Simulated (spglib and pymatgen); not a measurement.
The cell below is in an arbitrary setting: basis, origin, orientation and order of atoms are not standard.

```
SmYFe4
1.0
   -5.21461     0.24777     0.07588
    2.38327    -4.51125    -1.10815
   -2.66975    -2.34939     3.82258
Fe Sm Y
4 1 1
Cartesian
 -2.33211  -2.32193  -0.06101
  0.27499  -2.44581  -0.09894
 -3.66709  -3.49672   1.85044
  1.46672  -4.70161  -0.65306
 -6.19819  -2.03670   2.76266
 -1.13599  -4.95668   0.93796
```

Task: What is the symmetry of this crystal? Give space group, standard cell and sites.

Result: Cubic, point group -43m, Pearson symbol cF24; the primitive cell holds 6 atoms. Sites, in one of the equivalent choices of origin:

Space group F-43m (No. 216); a = b = c = 7.3837 Å, α = β = γ = 90.00°

| atom | site | symmetry | x | y | z |
|---|---|---|---|---|---|
| Sm | 4c | -43m | 0.2500 | 0.2500 | 0.2500 |
| Y | 4a | -43m | 0.0000 | 0.0000 | 0.0000 |
| Fe | 16e | .3m | 0.6250 | 0.6250 | 0.6250 |

Coordinates from mp-1218992 of the Materials Project (computed, not measured). (spglib and pymatgen; tolerance 0.01 Å.)
